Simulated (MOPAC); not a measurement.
Input file for MOPAC: PM3 on CH6Si2 (SMILES C[Si][SiH3]), a point of a torsion scan.

```
PM3 1SCF PRECISE CHARGE=0 THREADS=1
CH6Si2

C      1.74268072 1    -0.04217197 1     0.04276098 1
Si     0.32228428 1     0.66297563 1    -1.05602814 1
Si    -1.62403340 1     0.00918197 1    -0.02673204 1
H      1.70847523 1    -1.13004031 1     0.09276006 1
H      2.72632238 1     0.23319565 1    -0.33258188 1
H      1.66802484 1     0.33399744 1     1.06229773 1
H     -2.08495109 1     1.19392787 1     0.72521867 1
H     -1.89307635 1    -1.10159355 1     0.90471434 1
H     -2.61499152 1    -0.19170590 1    -1.09988404 1
```

The log:

```
*******************************************************************************
 **                                                                           **
 **                              MOPAC v23.2.5                                **
 **                                                                           **
 *******************************************************************************
 ** MOPAC's Digital Object Identifier: https://doi.org/10.5281/zenodo.6511958 **
 **                                                                           **
 ** Please cite the open-source release paper for use of this MOPAC version:  **
 ** J. E. Moussa and J. J. P. Stewart (2026)                                  **
 ** MOPAC: An open-source semiempirical molecular orbital program             **
 ** J. Open Source Softw., 11(119), 8025, https://doi.org/10.21105/joss.08025 **
 *******************************************************************************

                              PM3 CALCULATION RESULTS

 *******************************************************************************
 *  PM3        - The PM3 Hamiltonian to be used
 *
 *
 *
 *                 CHARGE ON SYSTEM = 0
 *
 *
 *
 *  PRECISE    - TIGHTER CRITERIA TO BE USED
 *  1SCF       - DO 1 SCF AND THEN STOP
 *  THREADS=1  - MULTI-THREADING NOT USED
 *  T=         - A TIME OF 172800.0 SECONDS REQUESTED
 *  DUMP=N     - RESTART FILE WRITTEN EVERY 7200.0 SECONDS REQUESTED
 *******************************************************************************
PM3 1SCF PRECISE CHARGE=0 THREADS=1
 CH6Si2

   ATOM   CHEMICAL          X               Y               Z
  NUMBER   SYMBOL      (ANGSTROMS)     (ANGSTROMS)     (ANGSTROMS)

     1       C          1.74268072  *  -0.04217197  *   0.04276098  *
     2      Si          0.32228428  *   0.66297563  *  -1.05602814  *
     3      Si         -1.62403340  *   0.00918197  *  -0.02673204  *
     4       H          1.70847523  *  -1.13004031  *   0.09276006  *
     5       H          2.72632238  *   0.23319565  *  -0.33258188  *
     6       H          1.66802484  *   0.33399744  *   1.06229773  *
     7       H         -2.08495109  *   1.19392787  *   0.72521867  *
     8       H         -1.89307635  *  -1.10159355  *   0.90471434  *
     9       H         -2.61499152  *  -0.19170590  *  -1.09988404  *



          CARTESIAN COORDINATES

    NO.       ATOM           X           Y           Z

     1         C          1.7427     -0.0422      0.0428
     2        Si          0.3223      0.6630     -1.0560
     3        Si         -1.6240      0.0092     -0.0267
     4         H          1.7085     -1.1300      0.0928
     5         H          2.7263      0.2332     -0.3326
     6         H          1.6680      0.3340      1.0623
     7         H         -2.0850      1.1939      0.7252
     8         H         -1.8931     -1.1016      0.9047
     9         H         -2.6150     -0.1917     -1.0999

  H: (PM3): J. J. P. STEWART, J. COMP. CHEM. 10, 209 (1989).
  C: (PM3): J. J. P. STEWART, J. COMP. CHEM. 10, 209 (1989).
 Si: (PM3): J. J. P. STEWART, J. COMP. CHEM. 10, 209 (1989).

           Empirical Formula: C H6 Si2  =     9 atoms



      MOLECULAR POINT GROUP   :   C1


      RHF CALCULATION, NO. OF DOUBLY OCCUPIED LEVELS = 9


 -------------------------------------------------------------------------------
 PM3 1SCF PRECISE CHARGE=0 THREADS=1
 CH6Si2



     1SCF WAS SPECIFIED, SO BFGS WAS NOT USED
     SCF FIELD WAS ACHIEVED


                              PM3 CALCULATION
                                                       MOPAC v23.2.5 Linux




          FINAL HEAT OF FORMATION =         51.94233 KCAL/MOL =     217.32670 KJ/MOL


          COSMO AREA              =        130.81 SQUARE ANGSTROMS
          COSMO VOLUME            =        125.93 CUBIC ANGSTROMS

          IONIZATION POTENTIAL    =          7.915768 EV
          HOMO LUMO ENERGIES (EV) =         -7.916 -2.305
          NO. OF FILLED LEVELS    =          9
          MOLECULAR WEIGHT        =         74.2294         POINT GROUP:  C1

          MOLECULAR DIMENSIONS (Angstroms)

            Atom       Atom       Distance
            H     9    H     5     5.41285
            H     4    H     7     2.85335
           Si     2    H     8     2.71622


          SCF CALCULATIONS        =          1





   ATOM   CHEMICAL          X               Y               Z
  NUMBER   SYMBOL      (ANGSTROMS)     (ANGSTROMS)     (ANGSTROMS)

     1       C          1.74268072  *  -0.04217197  *   0.04276098  *
     2      Si          0.32228428  *   0.66297563  *  -1.05602814  *
     3      Si         -1.62403340  *   0.00918197  *  -0.02673204  *
     4       H          1.70847523  *  -1.13004031  *   0.09276006  *
     5       H          2.72632238  *   0.23319565  *  -0.33258188  *
     6       H          1.66802484  *   0.33399744  *   1.06229773  *
     7       H         -2.08495109  *   1.19392787  *   0.72521867  *
     8       H         -1.89307635  *  -1.10159355  *   0.90471434  *
     9       H         -2.61499152  *  -0.19170590  *  -1.09988404  *

                             CARTESIAN COORDINATES

   1    C        1.742680720    -0.042171970     0.042760980
   2   Si        0.322284280     0.662975630    -1.056028140
   3   Si       -1.624033400     0.009181970    -0.026732040
   4    H        1.708475230    -1.130040310     0.092760060
   5    H        2.726322380     0.233195650    -0.332581880
   6    H        1.668024840     0.333997440     1.062297730
   7    H       -2.084951090     1.193927870     0.725218670
   8    H       -1.893076350    -1.101593550     0.904714340
   9    H       -2.614991520    -0.191705900    -1.099884040


           Empirical Formula: C H6 Si2  =     9 atoms



      MOLECULAR POINT GROUP   :   C1


                  EIGENVALUES
 -29.02409 -16.45534 -13.97131 -13.91665 -12.98179 -11.85939 -11.74763  -9.65035
  -7.91577  -2.30519  -0.95429   1.09854   1.63255   2.06643   2.25675   4.27334
   4.29521   4.46931


              NET ATOMIC CHARGES AND DIPOLE CONTRIBUTIONS

  ATOM NO.   TYPE          CHARGE      No. of ELECS.   s-Pop       p-Pop
    1          C          -0.364006        4.3640     1.17212     3.19188
    2         Si           0.370301        3.6297     1.80799     1.82171
    3         Si           0.158567        3.8414     1.04028     2.80116
    4          H           0.066256        0.9337     0.93374
    5          H           0.061949        0.9381     0.93805
    6          H           0.066510        0.9335     0.93349
    7          H          -0.110051        1.1101     1.11005
    8          H          -0.131988        1.1320     1.13199
    9          H          -0.117538        1.1175     1.11754
 DIPOLE           X         Y         Z       TOTAL
 POINT-CHG.     1.956     1.252    -2.039     3.091
 HYBRID        -0.600    -1.814     3.091     3.634
 SUM            1.355    -0.562     1.051     1.805


          ATOMIC ORBITAL ELECTRON POPULATIONS

     Atom    s        px        py        pz
    1  C   1.17212   1.09713   1.03213   1.06262
    2 Si   1.80799   0.78515   0.38910   0.64745
    3 Si   1.04028   1.04587   0.86848   0.88681
    4  H   0.93374
    5  H   0.93805
    6  H   0.93349
    7  H   1.11005
    8  H   1.13199
    9  H   1.11754

 **********************
 *                    *
 * JOB ENDED NORMALLY *
 *                    *
 **********************




 == MOPAC DONE ==
```

The run finished.

Cost: about 0.020 core-seconds (a rough figure).
